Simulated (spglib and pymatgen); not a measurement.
## MgGeAs$_{2}$: one structure

```yaml
crystal:
  lattice:
    - [-2.97950, 2.97950, 5.55323]
    - [2.97950, -2.97950, 5.55323]
    - [2.97950, 2.97950, -5.55323]
  atoms:
    - { symbol: Mg, position: [0.75000, 0.25000, 0.50000] }
    - { symbol: Mg, position: [0.00000, 0.00000, 0.00000] }
    - { symbol: Ge, position: [0.50000, 0.50000, 0.00000] }
    - { symbol: Ge, position: [0.25000, 0.75000, 0.50000] }
    - { symbol: As, position: [0.87500, 0.39990, 0.02490] }
    - { symbol: As, position: [0.60010, 0.62500, 0.47510] }
    - { symbol: As, position: [0.37500, 0.85010, 0.97510] }
    - { symbol: As, position: [0.14990, 0.12500, 0.52490] }
```

Task: Convert this structure to an XYZ file.

Result: 
```xyz
8
Lattice="-2.9795 2.9795 5.5532 2.9795 -2.9795 5.5532 2.9795 2.9795 -5.5532" Properties=species:S:1:pos:R:3 pbc="T T T"
Mg     0.0000     2.9795     2.7766
Mg     0.0000     0.0000     0.0000
Ge     0.0000     0.0000     5.5532
Ge     2.9795     0.0000     2.7766
As    -1.3414     1.4897     6.9415
As     1.4897     1.3414     4.1649
As     4.3209     1.4897     1.3883
As     1.4898     1.6381    -1.3883
```

The structure is the DFT-relaxed one (GGA, GGA+U or r2SCAN) of Materials Project entry mp-1016200. By spglib and pymatgen, symprec 0.01 Å.
